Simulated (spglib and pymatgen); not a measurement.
An unreduced description of a crystal follows.

```cif
data_CsF6Re
_chemical_formula_sum 'Cs1 F6 Re1'
_space_group_name_H-M_alt 'P 1'
_space_group_IT_number 1
_cell_length_a 6.94878
_cell_length_b 5.22849
_cell_length_c 5.22849
_cell_angle_alpha 96.710
_cell_angle_beta 48.355
_cell_angle_gamma 100.128
loop_
_space_group_symop_operation_xyz
  'x, y, z'
loop_
_atom_site_label
_atom_site_type_symbol
_atom_site_fract_x
_atom_site_fract_y
_atom_site_fract_z
_atom_site_occupancy
Cs1 Cs 0.60395 0.40772 0.41881 1
F1 F 0.91955 0.98681 0.29177 1
F2 F 0.41539 0.09212 0.02828 1
F3 F 0.02486 0.21916 0.68230 1
F4 F 0.18304 0.59628 0.15532 1
F5 F 0.28835 0.82863 0.54585 1
F6 F 0.79251 0.72332 0.80934 1
Re1 Re 0.10395 0.90772 0.41881 1
```

Q: Determine the space group and list the independent atoms.

A: Trigonal, point group -3, Pearson symbol hR8; the primitive cell holds 8 atoms. Sites, in one of the equivalent choices of origin:

Space group R-3, hexagonal axes (No. 148); a = b = 7.814 Å, c = 7.927 Å, α = β = 90.00°, γ = 120.00°

```tsv
atom	site	symmetry	x	y	z
Cs	3b	-3.	0.0000	0.0000	0.5000
Re	3a	-3.	0.0000	0.0000	0.0000
F	18f	1	0.1725	0.2180	0.1389
```

Structure: Materials Project mp-9632, relaxed with DFT. Worked out with spglib and pymatgen to 0.01 Å.
